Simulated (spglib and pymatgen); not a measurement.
# Gd2BiO2 in I4/mmm

Space group I4/mmm (No. 139); a = b = 3.9120 Å, c = 13.6303 Å, α = β = γ = 90.00°

| atom | site | symmetry | x | y | z |
|---|---|---|---|---|---|
| Gd | 4e | 4mm | 0.0000 | 0.0000 | 0.3336 |
| Bi | 2a | 4/mmm | 0.0000 | 0.0000 | 0.0000 |
| O | 4d | -4m2 | 0.0000 | 0.5000 | 0.2500 |

Task: What layers does a cut along (001) meet, and what is the surface unit cell?

Result: Surface mesh 3.912 Å × 3.912 Å, angle 90.0°, area 15.30 Å². The stacking repeats (up to a lateral shift) every 6.815 Å. Layers (atoms within 0.1 Å grouped), per mesh:

```csv
layer,height (Å),atoms,gap to next (Å)
1,0.00,Gd,1.14
2,1.14,O2,1.14
3,2.28,Gd,2.27
4,4.55,Bi,2.27
```

The structure is the DFT-relaxed one (GGA, GGA+U or r2SCAN) of Materials Project entry mp-1070662. (spglib and pymatgen; tolerance 0.01 Å.)
